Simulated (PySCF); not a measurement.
Gas-phase reaction: 2 SiN = N₂ + 2 Si

Method: PySCF energies plus ideal-gas RRHO corrections (1 bar). 'Table' is the NASA 1993 thermochemical table (part measured, part estimated). After a fit of one offset per element over all species, the range-separated, M06-2X, PBE0/def2-QZVP and CCSD(T)/def2-TZVPP enthalpies, where run, lie to one side of the table for SiN (+118 kJ/mol): a fault of the table's entry, another state or a shared error of the levels is possible; this was not checked at source. † marks an energy on the PBE0/def2-TZVP geometry and frequencies. Open shells (unrestricted): SiN (multiplicity 2), Si (multiplicity 3); the rest are closed-shell singlets. Spin-orbit splitting is ignored; it lowers the true energy and changes the entropy of Si. For this reaction the table lies outside the span of B3LYP, M06-2X, PBE0, r2SCAN, ωB97M-V, ωB97X-V in their largest bases here; which side is off was not settled. The table's entry may be an old estimate for SiN (not checked at source).

PBE/def2-TZVP† gives ΔH°(298 K) = -18.9 kJ.

**Question.** What does ωB97M-V/def2-TZVP† give, and where does the table lie?

**Answer.** ωB97M-V/def2-TZVP†: -67.5 kJ. Table: 155.2 kJ.
